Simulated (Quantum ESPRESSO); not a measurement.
RbLaTa2O7, space group P4/mmm (No. 123):

```
CELL_PARAMETERS angstrom
      3.91039     0.00000     0.00000
      0.00000     3.91039     0.00000
      0.00000     0.00000    11.31446
ATOMIC_POSITIONS crystal
  Rb 0.50000 0.50000 0.50000
  La 0.50000 0.50000 0.00000
  Ta 0.00000 0.00000 0.20368
  Ta 0.00000 0.00000 0.79632
  O  0.00000 0.00000 0.00000
  O  0.00000 0.50000 0.16559
  O  0.00000 0.50000 0.83441
  O  0.50000 0.00000 0.16559
  O  0.50000 0.00000 0.83441
  O  0.00000 0.00000 0.36298
  O  0.00000 0.00000 0.63702
```
Geometry: a computed entry of the Materials Project; it was not checked against measured cells. It is RbLaTa2O7 in P4/mmm; whether this form has been observed was not checked. Stability against distortions was not tested. Forces on the atoms reach 0.32 eV/Å at this level. The run has no spin polarisation.

```csv
site,Wyckoff letter,site symmetry
Rb,d,4/mmm
La,c,4/mmm
Ta,g,4mm
O1,a,4/mmm
O2,i,2mm
O3,g,4mm
```

Cores are frozen. Against all-electron runs on small test molecules, this scheme's |Vzz| missed by −2 to +6 % on O. Rb, La, Ta had no test against all-electron runs. Spin–orbit coupling is left out, a limit on La, Ta.

### Question
Where does symmetry force the field gradient to vanish or to be axial, and what does PBE PAW (JTH datasets; density from pw.x of a modified build of Quantum ESPRESSO, gradients reconstructed from it by a script) give?

### Answer
| site | by symmetry | Vzz (a.u.) | η_Q |
|---|---|---|---|
| Rb | axial, η = 0 (an axis of order 3 or more) | 0.180 | 0.00 |
| La | axial, η = 0 (an axis of order 3 or more) | 0.424 | 0.00 |
| Ta | axial, η = 0 (an axis of order 3 or more) | -0.708 | 0.00 |
| O1 | axial, η = 0 (an axis of order 3 or more) | 0.033 | 0.00 |
| O2 | η is free | -0.269 | 0.76 |
| O3 | axial, η = 0 (an axis of order 3 or more) | -0.494 | 0.00 |
